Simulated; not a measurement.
A geometry optimisation was started from the structure below. Ga(Me)3(NH3), multiplicity 3.

```xyz
17

Ga    -0.2910     0.1436     0.2495
C      0.0474     2.1334    -0.0534
H      0.9083     2.2812    -0.7370
H      0.2309     2.6690     0.8177
H     -0.8166     2.6263    -0.5129
C      0.4343    -0.6984     1.9446
H      0.9388    -0.0037     2.5824
H      1.1004    -1.5360     1.8168
H     -0.4175    -1.1433     2.5658
C     -1.8518    -0.7469    -0.7656
H     -2.5858    -0.0195    -1.0771
H     -2.3743    -1.4910    -0.0950
H     -1.5535    -1.2315    -1.6169
N      1.3368    -0.6333    -1.1367
H      1.5139    -1.6584    -1.0148
H      2.2423    -0.1954    -0.9061
H      1.1374    -0.4962    -2.0614
```
Charge 0, spin multiplicity 3.

Problem. Where does a relaxation with PBE0/def2-TZVP, unrestricted take it?

Solution. After 45 energy evaluations the energy has fallen by 75.2 kcal/mol and it ends as a complex of C2H9GaN + CH3 (closest contact H4···H17 2.4 Å). Against the intended bonding: No longer counted as bonds: Ga1–C2 (2.04 → 4.21 Å). The end point (C1): minimum of the loosely bound pieces.

Final geometry:
```xyz
17

Ga    -0.3680    -0.3603     1.0381
C      0.0830     3.0008    -1.4558
H      0.9178     3.6863    -1.5005
H     -0.3310     2.7136    -0.4970
H     -0.4265     2.7200    -2.3671
C      0.4520    -1.8635     2.0888
H      1.3655    -1.5597     2.6053
H      0.6863    -2.7133     1.4373
H     -0.2523    -2.2139     2.8476
C     -1.7976    -0.8063    -0.3031
H     -1.9884     0.0163    -0.9964
H     -2.7366    -1.0268     0.2108
H     -1.5229    -1.6940    -0.8849
N      1.2797    -0.0224    -0.3817
H      1.3602    -0.7813    -1.0513
H      2.1640     0.0643     0.1058
H      1.1150     0.8401    -0.8960
```

At this level the state lies 75.5 kcal/mol above the end found at multiplicity 1. At the end point <S²> = 2.01. Which piece holds the spin is not read from the run. Distances between the pieces and their soft modes are only loosely converged. Bonds are judged by distance (1.2 times the sum of covalent radii, 1.32 for bridging hydrogen, 1.5 where pieces are held stiffly; atoms across a flat four-ring of two O, N, S or halogen bridges, and doubly bridged s-block atoms, are not joined).
